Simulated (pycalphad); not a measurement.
Computed with pycalphad from the COST 507 light-alloy database (1999), at 1 atm. No gas phase is included, though pure Mg would boil below 1137 °C. These are 1990s assessments: newer ones move some temperatures and phases. Not assessed as a whole: an extrapolation from subsystems, which can miss ternary compounds. Phase fractions are per mole of atoms.

Q: Give the equilibrium state of Mg-0.6337Fe-1.288Cu-3.554Al (wt.%) at 1137 °C.

A: LIQUID, fraction 0.998, with 0.27 Fe, 1.3 Cu, 3.5 Al wt.%; BCC_A2, fraction 0.002, with 79.9 Fe, 0.01 Cu, 19.9 Al wt.%.

Q: Give the equilibrium state of Mg-0.6337Fe-1.288Cu-3.554Al (wt.%) at 617 °C.

A: HCP_A3, fraction 0.533, with <0.01 Fe, 0.01 Cu, 1.3 Al wt.%; LIQUID, fraction 0.458, with <0.01 Fe, 2.8 Cu, 4.8 Al wt.%; AL2FE, fraction 0.008, with 50.9 Fe, no Cu, 49.1 Al wt.%.

Database names, with the compositions (at.%) that they take in these runs: AL2FE: Al 67 Fe 33. BCC_A2 is bcc; HCP_A3 is hcp. An entry "none" or "no" means that the model of the phase leaves that element out.
